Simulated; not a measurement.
**One base run on BiSb (R3m, 2 atoms in the cell) and variants with one or two settings moved**

```
CELL_PARAMETERS angstrom
      2.25418     1.30145     3.85802
     -2.25418     1.30145     3.85802
      0.00000    -2.60290     3.85802
ATOMIC_POSITIONS crystal
  Bi 0.76240 0.76240 0.76240
  Sb 0.23760 0.23760 0.23760
```

Base run A: the program with PBEsol, default PAW files made with PBE, self-consistent single point.

Its settings: basis.ecutwfc = 420 eV; kpoints.mp_grid.grid = 7 7 7; kpoints.mp_grid.shift = 0.5 0.5 0.5; hamiltonian.xc = pbesol; hamiltonian.pseudopotentials = {kind: paw} (the program's default PAW files); scf.occupations.method = cold; scf.occupations.width = 0.272 eV.

The starting cell was generated: these elements placed on a structure prototype, without a prior relaxation; it need not be a known phase or ordering of this composition. The program's pressure includes its estimate of the finite-basis (Pulay) stress. A gap is left out here, as mesh or smearing make it unsure.

ΔF is the free energy per atom less that of run A. A dash stands where there is no value to compare (another energy zero or no entropy term, no result, no spin, no clean gap, or a mesh too coarse for one). Total energies depend on the potentials, the functional and any Hubbard or dispersion term, so they are compared only between runs that share all of them.

Run A gave: pressure (GPa) -2.88; largest force (eV/Å) 0.392; k-points 44; valence electrons 30; rough core time (s) 4.

Runs:
- B: 2 x 2 x 2 supercell at the zone centre alone; kpoints.mp_grid.grid: 7 7 7 → 1 1 1; kpoints.mp_grid.shift: 0.5 0.5 0.5 → default
- C: crystal.symmetry.detect: default → false
- D: kpoints.mp_grid.grid: 7 7 7 → 4 4 4; hamiltonian.xc: pbesol → pbe0; width narrowed by the program to 0.1460 eV [PBE0]
- E: kpoints.mp_grid.grid: 7 7 7 → 6 6 6; kpoints.mp_grid.shift: 0.5 0.5 0.5 → default
- F: scf.mixing.algorithm: default (the program chose MSR1) → broyden; scf.mixing.beta: default → 1
- G: basis.precision: default → f64

Question: What does run E change against A?

Answer: The free energy falls by 2.5 meV/atom, the pressure hardly changes (-2.88 to -2.84 GPa) and the largest force goes from 0.392 to 0.434 eV/Å.

```csv
run,ΔF (meV/atom),pressure (GPa),largest force (eV/Å),k-points,valence electrons,rough core time (s)
A,0.00,-2.88,0.392,44,30,4
B,973.1,3.27,3.408,1,240,5
C,0.00,-2.88,0.392,172,30,20
D,–,-2.28,0.797,10,30,70
E,-2.5,-2.84,0.434,32,30,5
F,0.00,-2.88,0.392,44,30,6
G,0.00,-2.88,0.392,44,30,7
```

Keys are those of the program.
